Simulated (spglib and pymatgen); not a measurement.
Simulated powder pattern, Cu Kα, λ = 1.54184 Å (kinematic, ideal powder, no thermal factors, no anomalous dispersion; the 14 strongest lines at most, above 1 %, up to 2θ = 90°):

```tsv
2θ (°)	I/Imax (%)
13.07	20
18.47	22
20.47	34
28.28	17
28.43	34
29.50	21
29.63	100
30.05	72
31.55	17
33.21	33
34.36	20
35.71	16
57.78	15
58.30	16
```

Task: Pick the candidate that matches the pattern.
(A) Fe2P3H3O9, P6₃/m (No. 176), a = b = 8.1598 Å, c = 7.4891 Å, α = β = 90.00°, γ = 120.00°
(B) LiCoP2O7, C2 (No. 5), a = 6.5188 Å, b = 8.1981 Å, c = 4.5269 Å, α = γ = 90.00°, β = 103.51°
(C) LiFeP2O7, C2 (No. 5), a = 6.6073 Å, b = 8.2224 Å, c = 4.5660 Å, α = γ = 90.00°, β = 103.77°
(D) Fe4Co3(PO4)6, P-1 (No. 2), a = 6.4121 Å, b = 7.9552 Å, c = 9.4111 Å, α = 104.47°, β = 108.39°, γ = 101.41°

Result: D, Fe4Co3(PO4)6, P-1 (No. 2), a = 6.4121 Å, b = 7.9552 Å, c = 9.4111 Å, α = 104.47°, β = 108.39°, γ = 101.41°

Other candidates: Fe2P3H3O9, DFT-relaxed, Materials Project mp-23972; LiFeP2O7, DFT-relaxed, Materials Project mp-26181; LiCoP2O7, DFT-relaxed, Materials Project mp-27043.

Structure: Materials Project mp-18085, relaxed with DFT. (spglib and pymatgen; tolerance 0.01 Å.)
